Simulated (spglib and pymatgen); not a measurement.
Space group R-3, hexagonal axes (No. 148); a = b = 13.666 Å, c = 9.265 Å, α = β = 90.00°, γ = 120.00°

```csv
atom,site,symmetry,x,y,z
Na,18f,1,0.4406,0.0304,0.1746
V,3a,-3.,0.0000,0.0000,0.0000
V,3b,-3.,0.0000,0.0000,0.5000
S,18f,1,0.1871,0.0247,0.2607
O,18f,1,0.0342,0.1361,0.3794
O,18f,1,0.4183,0.1860,0.0536
O,18f,1,0.0276,0.2867,0.2615
O,18f,1,0.0089,0.1314,0.1191
```

Primitive lattice vectors (Å):
```
 6.8329   3.9450   3.0883
-6.8329   3.9450   3.0883
 0.0000  -7.8899   3.0883
```

Task: Compute the reciprocal basis b1, b2, b3 (a_i·b_j = 2π δ_ij).

Result: rows in 1/Å:
```
 0.4598   0.2655   0.6782
-0.4598   0.2655   0.6782
 0.0000  -0.5309   0.6782
```

Zone volume 0.4966 Å⁻³.

Task: Reduce the Γ-centred 6×6×6 Monkhorst–Pack mesh by symmetry and time reversal: how many points are left?

Result: 40 of 216.

Coordinates from mp-541424 of the Materials Project (computed, not measured). Analysis: spglib and pymatgen, 0.01 Å.
